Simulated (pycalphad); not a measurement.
CALPHAD calculation (pycalphad, COST 507 light-alloy database (1999)), 1 atm. The database dates from 1999; later assessments differ in places, in temperatures and in the compounds included. Amounts are mole fractions of atoms. Kinetics are ignored, which matters at the lower temperatures.

Task: Give the equilibrium state of Ta-0.9097Al (wt.%) at 2327 °C.

Result: 
```
T = 2600.00 K, P = 101325 Pa, N = 1 mol of atoms
G = -201198 J/mol, H = 64886 J/mol, S = 102.34 J/(mol K)  (SER reference)
chemical potentials (J/mol): Ta -199222, Al -233303
phase             fraction      x(Ta)      x(Al)
BCC_A2              0.9863     0.9452     0.0548
LIQUID              0.0137     0.7154     0.2846
```

Task: Give the equilibrium state of Ta-0.9097Al (wt.%) at 577 °C.

Result: 
```
T = 850.00 K, P = 101325 Pa, N = 1 mol of atoms
G = -47642 J/mol, H = 10013 J/mol, S = 67.83 J/(mol K)  (SER reference)
chemical potentials (J/mol): Ta -44086, Al -105392
phase             fraction      x(Ta)      x(Al)
BCC_A2              0.8054     0.9925     0.0075
SIGMA               0.1946     0.7332     0.2668
```

Database names, with the compositions (at.%) that they take in these runs: SIGMA: Ta 73 Al 27. BCC_A2 is bcc.
